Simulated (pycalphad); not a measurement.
CALPHAD calculation (pycalphad, COST 507 light-alloy database (1999)), 1 atm. The data set is of 1999 and partly superseded. Kinetics are ignored, which matters at the lower temperatures.

Task: How does the equilibrium phase assembly of Al-0.4481Mg-0.9608Cu (wt.%) change on cooling from 1100 K to 350 K?

Result: 
```json
[
 {"T (K)": "928.7", "phases above": "LIQUID", "phases below": "FCC_A1 + LIQUID"},
 {"T (K)": "901.0", "phases above": "FCC_A1 + LIQUID", "phases below": "FCC_A1"},
 {"T (K)": "625.8", "phases above": "FCC_A1", "phases below": "ALCU_THETA + FCC_A1"},
 {"T (K)": "551.2", "phases above": "ALCU_THETA + FCC_A1", "phases below": "ALCU_THETA + FCC_A1 + SPHASE"},
 {"T (K)": "435.7", "phases above": "ALCU_THETA + FCC_A1 + SPHASE", "phases below": "FCC_A1 + SPHASE"}
]
```
Changes were sought between steps of 25 K, so a narrower field can be missed.

Database names, with the compositions (at.%) that they take in these runs: ALCU_THETA: Al 67 Cu 33; SPHASE: Al 50 Mg 25 Cu 25. FCC_A1 is fcc.
